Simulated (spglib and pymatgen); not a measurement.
Er2Pd2Pb: one structure

```cif
data_Er4Pb2Pd4
_chemical_formula_sum 'Er4 Pd4 Pb2'
_space_group_name_H-M_alt 'P4/mbm'
_space_group_IT_number 127
_space_group_name_Hall '-P 4 2ab'
_cell_length_a 7.78571
_cell_length_b 7.78571
_cell_length_c 3.59184
_cell_angle_alpha 90.000
_cell_angle_beta 90.000
_cell_angle_gamma 90.000
loop_
_atom_site_label
_atom_site_type_symbol
_atom_site_symmetry_multiplicity
_atom_site_Wyckoff_symbol
_atom_site_fract_x
_atom_site_fract_y
_atom_site_fract_z
_atom_site_occupancy
Er1 Er 4 h 0.32934 0.17066 0.50000 1
Pd1 Pd 4 g 0.12560 0.37440 0.00000 1
Pb1 Pb 2 a 0.00000 0.00000 0.00000 1
```

Q: List the strongest reflections for Fe Kα radiation (λ = 1.93735 Å).

A: Simulated powder pattern, Fe Kα, λ = 1.93735 Å (kinematic, ideal powder, no thermal factors, no anomalous dispersion; the 30 strongest lines at most, above 1 %, up to 2θ = 90°):

| 2θ (°) | d (Å) | I/Imax (%) | hkl |
|---|---|---|---|
| 31.29 | 3.592 | 1.8 | (001) |
| 32.31 | 3.482 | 5.9 | (210) |
| 37.57 | 3.008 | 15 | (111) |
| 41.21 | 2.753 | 18 | (220) |
| 43.05 | 2.640 | 53 | (201) |
| 45.59 | 2.500 | 100 | (211) |
| 46.34 | 2.462 | 66 | (310) |
| 52.64 | 2.185 | 2.3 | (221) |
| 53.31 | 2.159 | 5.9 | (320) |
| 56.98 | 2.031 | 7.7 | (311) |
| 59.69 | 1.946 | 1.6 | (400) |
| 61.73 | 1.888 | 9.4 | (410) |
| 63.12 | 1.851 | 4.0 | (321) |
| 63.72 | 1.835 | 3.4 | (330) |
| 65.28 | 1.796 | 16 | (002) |
| 67.62 | 1.741 | 8.1 | (420) |
| 68.95 | 1.711 | 1.7 | (401) |
| 70.84 | 1.671 | 13 | (411) |
| 72.71 | 1.634 | 16 | (331) |
| 74.73 | 1.596 | 1.5 | (212) |
| 76.39 | 1.567 | 2.6 | (421) |
| 78.75 | 1.527 | 3.1 | (510) |
| 80.18 | 1.504 | 6.2 | (222) |
| 83.77 | 1.451 | 27 | (312) |
| 87.16 | 1.405 | 18 | (511) |
| 89.10 | 1.381 | 2.9 | (322) |
| 89.47 | 1.376 | 5.9 | (440) |

Structure: Materials Project mp-31090, relaxed with DFT. Worked out with spglib and pymatgen to 0.01 Å.
